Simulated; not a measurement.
## Lattice dynamics of BeAg2Se2 (built on the sites of a database entry of BaCu2Se2)

Wanted: vibrations and spectra of BeAg2Se2 (built on the sites of a database entry of BaCu2Se2); the cell is already relaxed.

Method: DFT PBEsol, scalar-relativistic, plane waves, PAW.

The structure was built from a prototype and need not be the compound's stable phase.

**1. The structure**

Symmetry: I4/mmm, No. 139, tetragonal system. The conventional cell has a = 3.692 Å, b = 3.692 Å, c = 14.090 Å, α = 90.00°, β = 90.00°, γ = 90.00°. Nearest to Be lie 8 Se at 2.98 Å. Nearest to Ag lie 4 Ag at 2.61 Å and 4 Se at 2.78 Å. Nearest to Se lie 4 Ag at 2.78 Å and 1 Se at 2.88 Å. Farther neighbours and most contacts between anions are not listed.

**2. Linear response at the zone centre**

The cell comes from relaxations at this level that are not shown. The zone centre is the only wavevector solved here; it holds the modes that light can see, as far as symmetry allows. No field response is asked, since the mesh shows no gap.

Contents of input.yaml:

```yaml
crystal:
  lattice:
    - [-1.845903511, 1.845903511, 7.045103725]
    - [1.845903511, -1.845903511, 7.045103725]
    - [1.845903511, 1.845903511, -7.045103725]
  atoms:
    - { symbol: Be, position: [0.0, 0.0, 0.0] }
    - { symbol: Ag, position: [0.75, 0.25, 0.5] }
    - { symbol: Ag, position: [0.25, 0.75, 0.5] }
    - { symbol: Se, position: [0.3977802713, 0.3977802713, 0.0] }
    - { symbol: Se, position: [0.6022197287, 0.6022197287, 0.0] }
kpoints:
  mp_grid: { grid: [16, 16, 16] }
hamiltonian:
  xc: pbesol
scf:
  occupations: { method: methfessel_paxton, width: 0.2 }
output:
  eigenvalues: true
phonons:
  method: dfpt
```

Command:

```console
dft run input.yaml --threads 8 --pin off --max-ram 14336MiB --backend cpu --events-out ev --progress --plain --runs-dir out
```

Numbers of over 12 decimals in the logs are rounded to 6 here.

What it wrote:

```text
zone centre: on kpoints.mp_grid the ground state, and the responses unless they are solved on pairs of k-points, stand on 621 of the mesh's 4096 k-points, reduced under 4 symmetry operations, with k and −k counted as one. Each operation leaves every solved displacement unchanged or reverses it
Engine: dft, aarch64-unknown-linux-gnu
Pseudopotentials: kind: paw
Pseudopotential: Be, paw, valence charge 2, recommended cutoff 420 eV (normal), Be.paw
Pseudopotential: Ag, paw, valence charge 19, recommended cutoff 420 eV (normal), Ag.paw
Pseudopotential: Se, paw, valence charge 16, recommended cutoff 420 eV (normal), Se.paw
Functional definition: PBEsol
  exchange = pbesol_x
  correlation = pbesol_c
Crystal: 5 atoms, lattice volume = 96.021 Å³
Basis set: ecut = 420 eV, 1899 PW (Γ), exchange–correlation on 108×108×108 points (8 copies of the dense FFT grid, shifted against one another)
Bands: 44, of which v1, the nominal top of the filled ones, is band 36 counted from 1 (35 counted from 0)
Symmetry: 16 space group operations
k-points: 621 of 4096 (irreducible under 4 space group operations, time reversal used)
Non-local potential: Be, projectors of the file, l = 0: 2, l = 1: 2, l = 2: 1
Non-local potential: Ag, projectors of the file, l = 0: 3, l = 1: 2, l = 2: 2, l = 3: 1
Non-local potential: Se, projectors of the file, l = 0: 2, l = 1: 2, l = 2: 3, l = 3: 1
PAW form: soft (Blöchl's): semilocal exchange-correlation on the pseudo side does not see the compensation charge
PAW frozen core: Be, regenerated for the run's functional, and the local potential with it (the file was generated under x = pbe(κ = 0.804, μ = 0.219515), c = pbe(β = 0.066725))
PAW frozen core: Ag, regenerated for the run's functional, and the local potential with it (the file was generated under x = pbe(κ = 0.804, μ = 0.219515), c = pbe(β = 0.066725))
PAW frozen core: Se, regenerated for the run's functional, and the local potential with it (the file was generated under x = pbe(κ = 0.804, μ = 0.219515), c = pbe(β = 0.066725))
PAW one-centre angular grid: Be, 110 points (default); XC on 64 Gauss nodes
PAW one-centre angular grid: Ag, 590 points (default); XC on 64 Gauss nodes
PAW one-centre angular grid: Se, 590 points (default); XC on 64 Gauss nodes
Initial density: superposition of atomic densities (neutral atoms: chi_scale 0, normalization atom), corrected by the library's trained network
Initial wavefunctions: pseudopotential atomic-orbital guess
Functional: x = pbesol(κ = 0.804, μ = 0.123457), c = pbesol(β = 0.046)
SCF iter   1: F=—  HF=-25981.119215 eV  |F-HF|=—  |Δ(HF+E_count)|=         —  Δρ=5.35e-3  dr2=5.34e-2  ethr=1.77e-3  ⟨swp⟩=6.1  Hψ=99722  notcnv=0
preconditioner: auto → Kerker (q_TF=auto, 2.600 Å⁻¹)  [metal: Δε(μ)=0.005 eV  Ē_g=9.041 eV  σ=0.200 eV  W_gap=0.02  n_scr=32 (ndim 8)  ℏωp=22.7 eV  f_vac=0.007  D(μ)=1.96/eV (n_scr^D=12)]
SCF iter   2: F=—  HF=-25981.112365 eV  |F-HF|=—  |Δ(HF+E_count)|=   6.85e-3  S|Δr|=    0.00e0  Δρ=2.61e-3  dr2=2.04e-2  ethr=7.42e-5  ⟨swp⟩=1.0  Hψ=32292  notcnv=0
SCF iter   3: F=—  HF=-25981.109347 eV  |F-HF|=—  |Δ(HF+E_count)|=   3.02e-3  S|Δr|=    0.00e0  Δρ=1.03e-3  dr2=5.52e-3  ethr=2.83e-5  ⟨swp⟩=1.2  Hψ=26353  notcnv=0
SCF iter   4: F=—  HF=-25981.108277 eV  |F-HF|=—  |Δ(HF+E_count)|=   1.07e-3  S|Δr|=    0.00e0  Δρ=3.18e-4  dr2=2.29e-4  ethr=7.67e-6  ⟨swp⟩=2.0  Hψ=28377  notcnv=0
SCF iter   5: F=—  HF=-25981.108233 eV  |F-HF|=—  |Δ(HF+E_count)|=   4.38e-5  S|Δr|=    0.00e0  Δρ=1.82e-4  dr2=5.32e-5  ethr=3.18e-7  ⟨swp⟩=2.0  Hψ=43622  notcnv=0
SCF iter   6: F=—  HF=-25981.108232 eV  |F-HF|=—  |Δ(HF+E_count)|=   1.48e-6  S|Δr|=    0.00e0  Δρ=5.78e-5  dr2=6.75e-6  ethr=7.39e-8  ⟨swp⟩=2.0  Hψ=43600  notcnv=0
SCF iter   7: F=—  HF=-25981.108230 eV  |F-HF|=—  |Δ(HF+E_count)|=   1.78e-6  S|Δr|=    0.00e0  Δρ=1.45e-5  dr2=2.25e-7  ethr=9.38e-9  ⟨swp⟩=2.0  Hψ=29797  notcnv=0
SCF iter   8: F=—  HF=-25981.108230 eV  |F-HF|=—  |Δ(HF+E_count)|=   2.89e-8  S|Δr|=    0.00e0  Δρ=2.73e-6  dr2=6.90e-9  ethr=3.13e-10  ⟨swp⟩=2.0  Hψ=37314  notcnv=0
SCF iter   9: F=—  HF=-25981.108230 eV  |F-HF|=—  |Δ(HF+E_count)|=   1.44e-9  S|Δr|=    0.00e0  Δρ=8.13e-7  dr2=1.22e-9  ethr=9.59e-12  ⟨swp⟩=1.9  Hψ=31206  notcnv=0
SCF iter  10: F=—  HF=-25981.108230 eV  |F-HF|=—  |Δ(HF+E_count)|=  7.28e-11  S|Δr|=    0.00e0  Δρ=2.59e-7  dr2=1.00e-10  ethr=1.70e-12  ⟨swp⟩=2.1  Hψ=34690  notcnv=0
SCF iter  11: F=—  HF=-25981.108230 eV  |F-HF|=—  |Δ(HF+E_count)|=  2.18e-11  S|Δr|=    0.00e0  Δρ=1.20e-7  dr2=1.68e-11  ethr=1.00e-12  ⟨swp⟩=1.0  Hψ=26219  notcnv=0
SCF iter  12: F=-25981.108230 eV  HF=-25981.108230 eV  |F-HF|=1.09e-11  |Δ(HF+E_count)|=  3.64e-12  S|Δr|=    0.00e0  Δρ=4.42e-8  dr2=1.77e-12  ethr=1.00e-12  ⟨swp⟩=9.2  Hψ=128293  notcnv=0
SCF 1 converged in 12 iterations: F = -25981.108230 eV  dr2 = 1.77e-12
  greatest PAW one-centre occupation: 1.001 electrons in one spin orbital (limit 2), on the Ag atom at site 2 (counted from 0), in its partial waves of l = 0
DFPT response loops at Γ: preconditioner auto → Kerker (q_TF=auto, 2.600 Å⁻¹) (partly filled bands, converged f_vac=0.004); β = 1.00, the filter's whole step (`scf.mixing.beta` (0.50) is not read by the response loops under this deck's `scf.mixing.preconditioner`; to damp them name `kerker` or `kerker_dos`, under which they read `scf.mixing.beta`, and type it under 1.00, their step now; both keys bind the ground state too); Broyden in place of MSR1
SCF converged after 12 iterations
Stability not checked: this state was not tested for a lower state beside it, because cold or Methfessel-Paxton smearing, or corrected tetrahedra, fill the levels in a way that the test cannot read (fill_not_monotonic; see scf.lower_state_search)
Free energy (F): -25981.108230 eV
Harris-Foulkes:  -25981.108230 eV  (|F-HF|=1.09e-11)
Internal energy: -25981.105441 eV  (E = F + TS)
E sigma→0 (E₀):  -25981.107533 eV
Entropy (-TS):   -0.002789 eV (-0.558 meV/atom)
Fermi energy:    11.050260 eV
--- Per-component energies (eV) ---
  E_band       = -1371.726425
  E_kinetic    = 1306.091024
  E_local      = -12426.860735  (includes V_loc(G=0)·N_el)
  E_nonlocal   = -1012.753375
  E_hartree    = 5917.998769
  E_xc         = -590.438087
  E_vxc        = -681.727750  (∫ρ·V_xc dr)
  E_paw        = -11464.363682  (= ΣΔE_a)
  E_vpaw       = -392.472546  (= ΣTr[D̂ρ^β])
  E_aug_tail   = -0.000560  (compensation charges beyond the density's cutoff)
  E_ewald      = -7713.450706
  E_core_change = 2.671910  (= ΣΔE_core)
  E_smearing   = -0.002789  (= −TS)
  E_closure    = 0.000000  (closes the sum)
  Σ components = -25981.108230   (vs F -25981.108230, Δ=0.00e0)
--- Band table (eV; the first three rows and the last of 621) ---
  k-point 0: bands = [... 32 lower, 9.8561, 9.8561, 10.1351, 10.1937, 10.1937, 13.1861, 13.4438, 15.9233, ... 4 higher]
  k-point 1: bands = [... 32 lower, 9.6779, 9.8486, 10.1871, 10.2880, 10.6841, 13.4171, 13.5842, 16.1204, ... 4 higher]
  k-point 2: bands = [... 32 lower, 9.2436, 9.2526, 10.1373, 10.5406, 11.5456, 13.3452, 14.4192, 15.8726, ... 4 higher]
  k-point 620: bands = [... 32 lower, 9.1770, 9.2408, 10.8797, 11.2112, 11.2112, 12.2952, 15.4161, 15.4161, ... 4 higher]
--- Phonons (Γ-DFPT): 6 representative perturbations + reference, on 621 of 4096 k-points (Σ response iterations 22) ---
  k mesh reduced under 4 symmetry operations, with k and −k counted as one. Each operation leaves every solved displacement unchanged or reverses it
  ASR residual: 7.097e-5 → 0.000e0 eV/Å²; symmetrization residual: 7.655e-7 eV/Å²
  ASR residual per site (eV/Å²): 7.10e-5 1.65e-5 1.65e-5 5.72e-6 5.72e-6
  Γ frequencies (cm⁻¹): -302.05 -302.05 -146.49 -85.12 -85.12 -51.53 0.00 0.00 0.00 47.88 47.88 168.43 175.22 220.48 220.48
  non-analytic LO–TO correction: not included (Born effective charges unavailable; polar crystals: no LO–TO splitting at Γ)
```

Run time: 7.8 min. Hardware: 8 threads of Arm Neoverse V2, shared host; peak memory 7.1 GiB.

The column dr2 measures how far the density is from self-consistency, as an energy; F and HF (Harris–Foulkes) agree once it is small.

Numbers from this step:

| Property | Result |
| --- | --- |
| volume per atom | 19.20 Å³ |
| gap on the k-mesh | 0 eV |
| sum-rule residual before enforcement | 7.10e-5 eV/Å² |
| point group | 4/mmm |
| highest optical mode at the zone centre (no LO-TO term) | 220.5 cm⁻¹ |
| lowest optical zone-centre mode | -302.1 cm⁻¹ |

Patterns of degenerate modes are one choice out of their space. Modes at Γ, with each element's share of the kinetic energy (negative means imaginary):

```
mode  frequency (cm⁻¹)  symmetry  Be %  Ag %  Se %
   1            -302.1        Eu    94     0     6
   2            -302.1        Eu    94     0     6
   3            -146.5       A2u    78     3    18
   4             -85.1        Eg     0     0   100
   5             -85.1        Eg     0     0   100
   6             -51.5       B1g     0   100     0
   7               0.0  acoustic     2    56    41
   8               0.0  acoustic     2    56    41
   9               0.0  acoustic     2    56    41
  10              47.9        Eu     3    44    53
  11              47.9        Eu     3    44    53
  12             168.4       A2u    19    40    40
  13             175.2       A1g     0     0   100
  14             220.5        Eg     0   100     0
  15             220.5        Eg     0   100     0
```

Displacements in mode 2 (-302.1 cm⁻¹), the largest set to 1:
```
Be1  0.00  1.00  0.00
Ag2  0.00  0.00  0.00
Ag3  0.00  0.00  0.00
Se4  0.00 -0.06  0.00
Se5  0.00 -0.06  0.00
```

Displacements in mode 12 (168.4 cm⁻¹), the largest set to 1:
```
Be1  0.00  0.00  1.00
Ag2  0.00  0.00 -0.29
Ag3  0.00  0.00 -0.29
Se4  0.00  0.00  0.35
Se5  0.00  0.00  0.35
```

Before it was imposed, the acoustic sum rule was missed by 7.1e-5 eV/Å². Small misses are needed for a sound result but don't prove that mesh and cutoff are converged. The lowest optical mode is imaginary, 302.1i cm⁻¹, so the energy falls along it.

**3. Isotope substitution, element Ag, natural mass 107.868 amu**

An isotope changes the mass and not the force constants, so no new electronic calculation is needed; the shifts show which modes move this element.

The same force constants with the mass of Ag changed from 107.868 to 108.905 u (phonopy, no LO-TO term). Both lists are sorted by frequency; levels can cross, so a row need not hold one and the same mode. Modes under 3 cm⁻¹ are left out. Isotope shifts, by row:

```
    q  rank  natural mass (cm⁻¹)  changed mass (cm⁻¹)
0 0 0     1               -302.1               -302.1
0 0 0     2               -302.1               -302.1
0 0 0     3               -146.5               -146.5
0 0 0     4               -85.12               -85.12
0 0 0     5               -85.12               -85.12
0 0 0     6               -51.53               -51.28
0 0 0    10                47.88                47.78
0 0 0    11                47.88                47.78
0 0 0    12                168.4                168.1
0 0 0    13                175.2                175.2
0 0 0    14                220.5                219.4
0 0 0    15                220.5                219.4
```

A mode of this element alone would shift by -0.48 %. The highest zone-centre frequency without the field goes from 220.5 to 219.4 cm⁻¹ (-0.5 %).

**4. Another isotope, element Se, natural mass 78.971 amu**

The same for Se, from 78.97 to 81.92 u.

A mode of this element alone would shift by -1.81 %. The highest zone-centre frequency without the field goes from 220.5 to 220.5 cm⁻¹ (+0.0 %).

**5. Outcome**

| Item | Value |
| --- | --- |
| space group (within 0.01 Å) | I4/mmm |
| volume per atom | 19.2 Å³ |
| electronic character | no gap on this mesh |
| highest optical mode at the zone centre (no LO-TO term) | 220 cm⁻¹ |
| lowest optical zone-centre mode | -302 cm⁻¹ |
| imaginary modes at Γ (the only wavevector solved) | yes |

**Reading.** A zone-centre mode is imaginary (302.1i cm⁻¹), so this structure is not a minimum of the energy. The optical modes at Γ span -302 to 220 cm⁻¹ (negative means imaginary). No dispersion was computed. The highest mode in this list at Γ, 220.5 cm⁻¹, is mostly motion of Ag (100 % of the kinetic energy). With no gap, or one that is small against the smearing, the frequencies hang on the k mesh and the smearing, most of all near Kohn anomalies. The starting cell was built on a prototype and not taken from a measurement, so the phase need not exist. These are harmonic frequencies at zero temperature: anharmonic shifts, linewidths and thermal expansion are left out.

[Logs are printed without paths, hosts, clocks, repeated set-up lines and the standing remarks that a program may print on its own settings, such as how far it seeks lower states.]

[Hosts, paths, dates, database ids (printed as entryN), source tags and the programs' standing remarks are cut or masked in the printed files.]
